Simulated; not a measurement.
## GePd2 in P4/nmm

```cif
data_Ge2Pd4
_chemical_formula_sum 'Pd4 Ge2'
_space_group_name_H-M_alt 'P4/nmm :1'
_space_group_IT_number 129
_space_group_name_Hall 'P 4ab 2ab -1ab'
_cell_length_a 3.83336
_cell_length_b 3.83336
_cell_length_c 6.48395
_cell_angle_alpha 90.000
_cell_angle_beta 90.000
_cell_angle_gamma 90.000
loop_
_space_group_symop_operation_xyz
  'x, y, z'
  '-y+1/2, x+1/2, z'
  '-x, -y, z'
  'y+1/2, -x+1/2, z'
  'x+1/2, -y+1/2, -z'
  '-y, -x, -z'
  '-x+1/2, y+1/2, -z'
  'y, x, -z'
  '-x+1/2, -y+1/2, -z'
  'y, -x, -z'
  'x+1/2, y+1/2, -z'
  '-y, x, -z'
  '-x, y, z'
  'y+1/2, x+1/2, z'
  'x, -y, z'
  '-y+1/2, -x+1/2, z'
loop_
_atom_site_label
_atom_site_type_symbol
_atom_site_symmetry_multiplicity
_atom_site_Wyckoff_symbol
_atom_site_fract_x
_atom_site_fract_y
_atom_site_fract_z
_atom_site_occupancy
Pd1 Pd 2 a 0.00000 0.00000 0.00000 1
Pd2 Pd 2 c 0.50000 0.00000 0.36543 1
Ge1 Ge 2 c 0.00000 0.50000 0.25950 1
```

**Question.** Describe the stacking of atomic layers parallel to (110) and the surface mesh of an ideal cut.

**Answer.** Surface mesh 5.421 Å × 6.484 Å, angle 90.0°, area 35.15 Å². The stacking repeats (up to a lateral shift) every 2.711 Å. Layers (atoms within 0.1 Å grouped), per mesh:

| layer | height (Å) | atoms | gap to next (Å) |
|---|---|---|---|
| 1 | 0.00 | Ge2 Pd2 | 1.36 |
| 2 | 1.36 | Pd2 | 1.36 |

Cell and atoms are relaxed ones (PBE, not spin-polarised, no dispersion term). The cell is a decorated prototype, which may or may not be a known phase. (spglib and pymatgen; tolerance 0.01 Å.)
